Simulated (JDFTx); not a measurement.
System: ScPt(110) (Pm-3m bulk; lattice of mp-892, not re-optimised at this level), 1x1 cell of 8 atoms in 4 planes (Pt/Sc outermost, slab composition Sc4Pt4), area 15.30 Å² a face, 7.0 Å between the outermost planes in a cell 23.0 Å high; k mesh 6×6×1, Fermi width 0.01 Ha, no spin polarisation. Whether this polymorph is the ambient one wasn't checked. Neither spin polarisation nor a larger cell was tried.

Level of theory: PBE, GBRV ultrasoft potentials, plane waves to 20/100 Ha; code: a modified build of JDFTx. Vacuum. The outer atoms relax from bulk positions, keeping the cell's symmetry; the lattice is not PBE's own optimum in this code, and that strain can shift the moves by a few hundredths of an ångström. Input:

```
lattice \
  6.2161218061 0.0000000000 0.0000000000 \
  0.0000000000 8.7909237665 0.0000000000 \
  0.0000000000 0.0000000000 43.4637008664
coords-type Lattice
ion Pt 0.0000000000 0.5000000000 -0.1516942340 1
ion Pt 0.0000000000 0.0000000000 -0.0505647450 0
ion Pt 0.0000000000 0.5000000000 0.0505647450 0
ion Pt 0.0000000000 0.0000000000 0.1516942340 1
ion Sc 0.5000000000 0.0000000000 -0.1516942340 1
ion Sc 0.5000000000 0.5000000000 -0.0505647450 0
ion Sc 0.5000000000 0.0000000000 0.0505647450 0
ion Sc 0.5000000000 0.5000000000 0.1516942340 1
ion-species pseudo/pt_pbe_v1.4.upf
ion-species pseudo/sc_pbe_v1.upf
elec-cutoff 20 100
elec-ex-corr gga-PBE
coulomb-interaction Slab 001
coulomb-truncation-embed 0 0 0
kpoint-folding 6 6 1
elec-smearing Fermi 0.01
lcao-params 10
elec-n-bands 70
electronic-scf nIterations 100 energyDiffThreshold 1e-07
ionic-minimize nIterations 10 energyDiffThreshold 1e-5 knormThreshold 4e-4
dump-name vac.$VAR
dump End State Ecomponents EigStats BandEigs Forces ElecDensity IonicPositions Fillings Kpoints Dtot
```

Question: How far do the free atoms of the upper face move along the normal, and how much energy is released?

Answer: Sc (atom 8) 0.03 Å, Pt (atom 4) -0.20 Å (positive: outward). The free energy falls by 0.205 eV per cell, 107 mJ/m².
